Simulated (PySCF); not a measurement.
Gas-phase reaction: 3 GaH + 3 F2 → 2 GaF3 + GaH3

Method: PySCF energies plus ideal-gas RRHO corrections (1 bar). † marks an energy on the PBE0/def2-TZVP geometry and frequencies. MP2 freezes the core. All species are closed-shell singlets. B3LYP is the form with VWN-RPA correlation. Ga: all electrons, no relativistic terms. GaH, GaH3: computed as isolated molecules; such fragments, hydroxides, amides, oligomers or adducts are transient or little studied in the gas. MP2 isn't extrapolated to the basis-set limit.

B3LYP/def2-TZVP† gives ΔH°(298 K) = -2180 kJ.

Task: What do r2SCAN/def2-TZVP†, MP2/def2-TZVPP†, PBE0/def2-SVP† give?

Result: r2SCAN/def2-TZVP†: -2304 kJ; MP2/def2-TZVPP†: -2461 kJ; PBE0/def2-SVP†: -2241 kJ. For scale, ΔH°(298 K) is -2180 kJ at this level, -2244 kJ at ωB97M-V/def2-TZVP†, and runs from -2461 to -1953 kJ over the 20 levels computed.
